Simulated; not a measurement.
# Habitual settings against a tight run: Ti₃B₄Mo₃ (P1, 10 atoms in the cell)

Self-consistent single point.

```xyz
10
Lattice="3.1681 0.0000 0.0000 0.0000 4.2270 4.2644 0.0000 -4.2270 4.2644" Properties=species:S:1:pos:R:3 pbc="T T T"
Ti    -0.0181    -2.0908     6.3748
Ti     0.0399     2.1248     6.3626
Ti     1.6031    -0.0061     7.0353
B     -0.0068    -0.0198     3.3339
B     -0.0011     0.0051     5.2181
B     -0.0283    -3.3303     4.2774
B     -0.0086     3.3226     4.2673
Mo     1.5923    -0.0078     1.5411
Mo     1.5834     1.5026     4.2808
Mo     1.5805    -1.5004     4.2165
```

Method of the run: PBEsol, default PAW files made with PBE (plane waves).

Base settings: basis.ecutwfc = 420 eV; kpoints.mp_grid.grid = 8 4 4; hamiltonian.xc = pbesol; hamiltonian.pseudopotentials = {kind: paw} (the program's default PAW files); scf.occupations.method = fermi_dirac; scf.occupations.width = 0.05 eV.

Tight run (finer mesh or higher cutoff; not a proven limit): basis.ecutwfc: 420 eV → 590 eV; kpoints.mp_grid.grid: 8 4 4 → 11 6 6; scf.convergence.dr2_threshold: default (1e-07 eV) → 1e-09 eV. It gave Fermi level (on the code's own zero) 17.06 eV; pressure -7.25 GPa; largest force (vector length) 0.787 eV/Å.

Quick runs, as changes from the base:
- A: the base itself
- B: basis.ecutwfc: 420 eV → 250 eV; kpoints.mp_grid.grid: 8 4 4 → 6 6 6
- C: basis.ecutwfc: 420 eV → 335 eV; kpoints.mp_grid.grid: 8 4 4 → 6 6 6; hamiltonian.xc: pbesol → lda; scf.occupations.method: fermi_dirac → cold; scf.occupations.width: 0.05 eV → 0.136 eV; kpoints.mp_grid.shift: default → 0.5 0.5 0.5 [LDA (PW92)]
- D: basis.ecutwfc: 420 eV → 335 eV; kpoints.mp_grid.grid: 8 4 4 → 2 2 2; hamiltonian.xc: pbesol → lda [LDA (PW92)]
- E: basis.ecutwfc: 420 eV → 250 eV; kpoints.mp_grid.grid: 8 4 4 → 3 3 3; hamiltonian.xc: pbesol → lda; kpoints.mp_grid.shift: default → 0.5 0.5 0.5 [LDA (PW92)]

Energies are extrapolated to zero smearing width, which holds to low order in the width alone.

Dashes: energy of C, D, E, another energy zero.

† marks runs with another functional, U, potentials or spin treatment: their distance from the tight run is not a convergence error alone.

The count of work is k-points × plane waves × bands × iterations; it is no time. 

Pressures in the table are the program's without its Pulay estimate, at a fixed set of plane waves; the tight run's value above holds the estimate.

The starting cell comes from a database of computed structures (which also holds hypothetical and non-ambient phases and stackings), without a prior relaxation at this level. Its atoms were displaced at random from the sites of space group no. 38. Spin polarisation is off. In the base run, with a pressure of about -7 GPa the cell is away from its equilibrium volume at this level.

```
run  energy less tight (meV/atom)  pressure less tight (GPa)  largest miss in a force vector (eV/Å)  count of work / tight
---  ----------------------------  -------------------------  -------------------------------------  ---------------------
A                             0.7                      -0.12                                  0.049                   0.15
B                           532.7                     -44.20                                  0.121                   0.13
C†                              –                      -8.04                                  0.086                   0.17
D†                              –                      -5.70                                  0.587                  0.015
E†                              –                     -51.17                                  0.318                  0.017
```

Among the runs at the tight run's level, the energy misses run from 0.7 to 532.7 meV/atom.

Left out of this page: 1 run of the series outside the window shown, repeating another row's setting, or not comparable.

Keys are those of the program.
